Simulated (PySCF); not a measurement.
Gas-phase reaction: 3 SiCl + SiHCl2 + SiH4 ⇌ 5 SiHCl

Computed with PySCF and rigid-rotor harmonic-oscillator thermochemistry at 1 bar. † marks an energy on the PBE0/def2-TZVP geometry and frequencies; other levels use their own. MP2 freezes the core. 6-31G* has spherical d functions here. Open shells (unrestricted): SiCl (multiplicity 2), SiHCl2 (multiplicity 2); the rest are closed-shell singlets. Spin-orbit splitting is ignored; it lowers the true energy and changes the entropy of SiCl. B3LYP is the form with VWN-RPA correlation. SiHCl2, SiHCl: computed as isolated molecules; such fragments, hydroxides, amides, oligomers or adducts are transient or little studied in the gas. MP2 isn't extrapolated to the basis-set limit.

```json
[
 {"level": "B3LYP/def2-TZVP†", "ΔH°(298 K), kJ": "-20"},
 {"level": "HF/6-31G*", "ΔH°(298 K), kJ": "?"},
 {"level": "M06-2X/def2-TZVP†", "ΔH°(298 K), kJ": "-36"},
 {"level": "MP2/def2-SVP†", "ΔH°(298 K), kJ": "?"},
 {"level": "PBE/def2-TZVP†", "ΔH°(298 K), kJ": "-8"},
 {"level": "PBE0/def2-SVP†", "ΔH°(298 K), kJ": "?"},
 {"level": "LDA/def2-TZVP†", "ΔH°(298 K), kJ": "-34"}
]
```

Q: Fill in the missing entries.

A: 
- HF/6-31G*, ΔH°(298 K), kJ: 101
- MP2/def2-SVP†, ΔH°(298 K), kJ: 14
- PBE0/def2-SVP†, ΔH°(298 K), kJ: 14
